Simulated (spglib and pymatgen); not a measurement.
SrCa$_{3}$Ag$_{4}$ in Pmm2

Space group Pmm2 (No. 25); a = 4.131 Å, b = 4.823 Å, c = 11.499 Å, α = β = γ = 90.00°

```
atom  site  symmetry       x       y       z
----  ----  --------  ------  ------  ------
Sr      1d       mm2  0.5000  0.5000  0.3555
Ca      1b       mm2  0.0000  0.5000  0.8609
Ca      1a       mm2  0.0000  0.0000  0.1321
Ca      1c       mm2  0.5000  0.0000  0.6451
Ag      1d       mm2  0.5000  0.5000  0.0670
Ag      1b       mm2  0.0000  0.5000  0.5824
Ag      1a       mm2  0.0000  0.0000  0.4321
Ag      1c       mm2  0.5000  0.0000  0.9249
```

Problem. Describe the stacking of atomic layers parallel to (110) and the surface mesh of an ideal cut.

Solution. Surface mesh 6.350 Å × 11.499 Å, angle 90.0°, area 73.02 Å². The stacking repeats (up to a lateral shift) every 3.137 Å. Layers (atoms within 0.1 Å grouped), per mesh:

```tsv
layer	height (Å)	atoms	gap to next (Å)
1	0.00	Ag2 Ca2	1.57
2	1.57	Ag2 Ca Sr	1.57
```

Structure: Materials Project mp-1218380, relaxed with DFT. Worked out with spglib and pymatgen to 0.01 Å.
